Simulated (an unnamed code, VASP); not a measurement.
# Cross-check of TiTeS between VASP and the unnamed code, part 2 of 2

Aim: how closely do two programs agree when they are given the same cell, functional and k mesh? Of the first pair: The structure shown is the start of the unnamed-code relaxation below; VASP solves that cell, so the two are compared at the walk's first step.

VASP 6.6.1 and the unnamed code.

So far: Starting point; the unnamed code: relaxation, PBE; VASP: single point, PBE, start cell, pair 1.

## Step 3: VASP: single point, PBE, start cell, pair 1 (continued)

Level of this step: PBE, no spin polarisation; plane waves and PAW (Te, Ti_sv, S) (VASP).

Numbers of over 12 decimals in the logs are rounded to 6 here.

From OUTCAR (step 3):

```text
ion  position               nearest neighbor table
   1  0.667  0.333  0.367-   2 2.67   2 2.67   2 2.67
   2  0.000  0.000  0.312-   3 2.52   3 2.52   3 2.52   1 2.67   1 2.67   1 2.67
   3  0.333  0.667  0.266-   2 2.52   2 2.52   2 2.52

  LATTYP: Found a hexagonal cell.
 ALAT       =     3.6350470000
 C/A-ratio  =     8.2217313834

 Subroutine GETGRP returns: Found  6 space group operations
 (whereof  6 operations were pure point group operations)

The static configuration has the point symmetry C_3v.

 Found     10 irreducible k-points:

   k-points           NKPTS =     10   k-points in BZ     NKDIM =     10   number of bands    NBANDS=     18

   dimension x,y,z NGX =    24 NGY =   24 NGZ =  196
   dimension x,y,z NGXF=    48 NGYF=   48 NGZF=  392

   ENCUT  =  400.0 eV  29.40 Ry    5.42 a.u.   5.93  5.93 48.74*2*pi/ulx,y,z

   NELECT =      24.0000    total number of electrons

 k-points in reciprocal lattice and weights: Automatic mesh
   0.00000000  0.00000000  0.00000000       0.016
   0.12500000  0.00000000  0.00000000       0.094
   0.25000000  0.00000000  0.00000000       0.094
   0.37500000 -0.00000000  0.00000000       0.094
   0.50000000  0.00000000  0.00000000       0.047
   0.12500000  0.12500000  0.00000000       0.094
   0.25000000  0.12500000  0.00000000       0.188
   0.37500000  0.12500000  0.00000000       0.188
   0.25000000  0.25000000  0.00000000       0.094
   0.37500000  0.25000000  0.00000000       0.094

 dipolmoment           0.000000      0.000000     -0.050488 electrons x Angstroem

 average (electrostatic) potential at core
       1 -97.0433       2 -84.7768       3 -94.1952

 E-fermi :  -2.9875

 k-point     1 :       0.0000    0.0000    0.0000
  band No.  band energies     occupation
    ...
      6     -14.6613      2.00000
      7      -7.3499      2.00000
      8      -5.4684      2.00000
      9      -5.4684      2.00000
     10      -4.3505      2.00000
     11      -2.6739      0.00377
     12      -2.6739      0.00377
     13      -2.4460      0.00004
     14      -2.4460      0.00004
     15      -2.1300      0.00000
    ...

 k-point     2 :       0.1250    0.0000    0.0000
  band No.  band energies     occupation
    ...
      8      -5.9079      2.00000
      9      -5.4297      2.00000
     10      -4.0996      2.00000
     11      -3.7928      2.00000
     12      -3.2924      1.99551
     13      -2.5010      0.00012
     14      -1.9180      0.00000
     15      -1.7229      0.00000
     16      -0.1562      0.00000
     17       0.4098      0.00000
    ...

 k-point     3 :       0.2500    0.0000    0.0000
  band No.  band energies     occupation
    ...
      8      -6.4935      2.00000
      9      -5.5992      2.00000
     10      -5.3765      2.00000
     11      -3.9643      2.00000
     12      -3.8345      2.00000
     13      -2.7267      0.01080
     14      -1.6793      0.00000
     15      -1.5444      0.00000
     16      -0.5217      0.00000
     17       0.2062      0.00000
    ...

  Total       -0.1067531     -0.1067531      1.4595314      0.0000000      0.0000000      0.0000000
  in kB       -0.5001117     -0.5001117      6.8375421      0.0000001      0.0000000      0.0000000
  external PRESSURE =       1.9457729 kB  Pullay stress =       0.0000000 kB

  energy-cutoff  :      400.00
  volume of cell :      342.00
      direct lattice vectors                 reciprocal lattice vectors
     3.635047000  0.000000000  0.000000000     0.275099607  0.158828878  0.000000000
    -1.817524000  3.148043000  0.000000000     0.000000000  0.317657669  0.000000000
     0.000000000  0.000000000 29.886380000     0.000000000  0.000000000  0.033460058

 POSITION                                       TOTAL-FORCE (eV/Angst)
 -----------------------------------------------------------------------------------
      1.81752      1.04935     10.98175        -0.000000      0.000000      1.806411
      0.00000      0.00000      9.32465        -0.000000     -0.000000     -2.852556
      0.00000      2.09870      7.93856         0.000000      0.000000      1.046144
 -----------------------------------------------------------------------------------
    total drift:                               -0.000344      0.000082      0.000786

  FREE ENERGIE OF THE ION-ELECTRON SYSTEM (eV)
  ---------------------------------------------------
  free  energy   TOTEN  =       -17.8497956619 eV

  energy  without entropy=      -17.8422103081  energy(sigma->0) =      -17.84600298

 vacuum level on the upper side and lower side of the slab         1.924         2.723

 total charge
# of ion       s       p       d       tot
------------------------------------------
    1        1.383   2.060   0.042   3.486
    2        2.177   6.153   1.826  10.156
    3        1.352   2.335   0.000   3.687
--------------------------------------------------
tot          4.912  10.548   1.869  17.329

[... 3 further parts left out ...]
```

## Step 4: Differences

Known differences besides the potentials themselves: the unnamed code cuts the interaction across the vacuum, VASP repeats the sheet with a dipole correction (LDIPOL); the data sets hold 34 valence electrons in the unnamed code (on its default PAW (the set named soft_2) files) and 24 in VASP; the cutoff is 420 eV in the unnamed code and 400 eV in VASP. Total energies have different zeros and are not compared.

Forces (eV/Å; atoms numbered as in POSCAR):

| atom | unnamed code x, y, z | VASP x, y, z |
| --- | --- | --- |
| Te1 | 0.000, 0.000, 1.789 | 0.000, 0.000, 1.806 |
| Ti2 | 0.000, 0.000, -2.847 | 0.000, 0.000, -2.853 |
| S3 | 0.000, 0.000, 1.058 | 0.000, 0.000, 1.046 |

The forces differ by 7.3 meV/Å r.m.s., which is 0.6 % of the r.m.s. force of 1.178 eV/Å (both taken over all components). Where the cell holds vacuum, a pressure given here is an average over it and none of the material.

## Step 5: unnamed code: relaxation, PBE

This run makes the geometry at which the two programs are then compared.

The structure compared here is the end of the unnamed-code relaxation.

This is the run of step 2 again, met here at its other cell.

## Step 6: VASP: single point, PBE, relaxed cell, pair 2

The same cell, functional, mesh and smearing now go to VASP, with its own data sets.

INCAR

```
SYSTEM = TiTeS
PREC = Accurate
ENCUT = 400
EDIFF = 1E-06
NELM = 120
ISMEAR = -1
SIGMA = 0.05
LREAL = .FALSE.
ALGO = Normal
GGA = PE
NBANDS = 18
LASPH = .TRUE.
LORBIT = 11
LWAVE = .FALSE.
LCHARG = .FALSE.
ISIF = 2
LDIPOL = .TRUE.
IDIPOL = 3
DIPOL = 0.5 0.5 0.315
LVHAR = .TRUE.
GGA_COMPAT = .FALSE.
NELMDL = -8
```

POSCAR

```
TiTeS
1.0
    3.5991685160     -0.0000000029      0.0000000000
   -1.7995842555      3.1169713688      0.0000000000
    0.0000000000      0.0000000000     29.8863796361
Te Ti S
1 1 1
Direct
    0.6666666667      0.3333333333      0.3708194068
    0.0000000000      0.0000000000      0.3074031807
    0.3333333333      0.6666666667      0.2668552137
```

KPOINTS

```
Automatic mesh
0
Gamma
8 8 1
0 0 0
```

PAW data sets: Te, Ti_sv and S (PBE family, release 64).

On the command line:

```sh
$ mpirun -np 1 vasp_std
```

The program printed:

```text
[... set-up lines as in an earlier step ...]
 entering main loop
       N       E                     dE             d eps       ncg     rms          rms(c)
DAV:   1     0.149974737663E+03    0.14997E+03   -0.94475E+03   440   0.806E+02
DAV:   2     0.173990250964E+01   -0.14823E+03   -0.14450E+03   468   0.221E+02
DAV:   3    -0.200308181226E+02   -0.21771E+02   -0.21680E+02   644   0.773E+01
DAV:   4    -0.210329325809E+02   -0.10021E+01   -0.99907E+00   512   0.166E+01
[...]
DAV:  28    -0.181631809348E+02   -0.14519E-05   -0.71677E-08   278   0.143E-03    0.738E-04
DAV:  29    -0.181631826076E+02   -0.16728E-05   -0.38962E-08   298   0.895E-04    0.479E-04
DAV:  30    -0.181631831856E+02   -0.57802E-06   -0.11114E-08   226   0.535E-04
   1 F= -.18163183E+02 E0= -.18158380E+02  d E =-.960696E-02
```

Parts of OUTCAR (step 6):

```text
  Total       -0.0937378     -0.0937378     -0.0486273      0.0000000     -0.0000000      0.0000000
  in kB       -0.4479373     -0.4479373     -0.2323713      0.0000000     -0.0000000      0.0000000
  external PRESSURE =      -0.3760819 kB  Pullay stress =       0.0000000 kB

 POSITION                                       TOTAL-FORCE (eV/Angst)
 -----------------------------------------------------------------------------------
      1.79958      1.03899     11.08245         0.000000     -0.000000      0.013000
      0.00000      0.00000      9.18717        -0.000000      0.000000     -0.003600
      0.00000      2.07798      7.97534        -0.000000      0.000000     -0.009400
 -----------------------------------------------------------------------------------
    total drift:                                0.000000      0.000000      0.000480

  FREE ENERGIE OF THE ION-ELECTRON SYSTEM (eV)
  ---------------------------------------------------
  free  energy   TOTEN  =       -18.1631831856 eV

  energy  without entropy=      -18.1535762271  energy(sigma->0) =      -18.15837971

[... 1 part as in an earlier step ...]

[... 2 further parts left out ...]
[key lines of the parts left out:]
E-fermi :  -2.5520
```

## Step 7: Comparison

What differs besides the data sets and the points named for the pairs above, as far as they apply: the data sets hold 34 valence electrons in the unnamed code (on its default PAW (the set named soft_2) files) and 24 in VASP. Total energies have different zeros and are not compared.

The largest component of a force difference here is 17 meV/Å. Where the cell holds vacuum, a pressure given here is an average over it and none of the material.

## Step 8: Summary of results

| Property | Result |
| --- | --- |
| r.m.s. force difference (single point, PBE, start cell, pair 1) | 0.62 % of the r.m.s. force |
| r.m.s. force difference (single point, PBE, relaxed cell, pair 2) | 7.4 meV/Å |

What this shows: The r.m.s. force difference is 7.4 meV/Å (single point, PBE, relaxed cell, pair 2), within the 12 meV/Å picked in this series as the mark of a large difference. The data sets hold unlike numbers of valence electrons (34 in the unnamed code and 24 in VASP), so part of the differences may come from the potentials. Such differences can come from data sets, numerical settings and the points named under the comparisons, not from the functional's error against experiment.

[Lines on the potential files, build, host, timing and source positions are cut from VASP's logs without a mark.]

[Logs are printed without paths, hosts, clocks, repeated set-up lines and the standing remarks that a program may print on its own settings, such as how far it seeks lower states.]

[Hosts, paths, dates, database ids (printed as entryN), source tags and the programs' standing remarks are cut or masked in the printed files.]

[VASP runs that did not converge can be left out without a line of their own.]
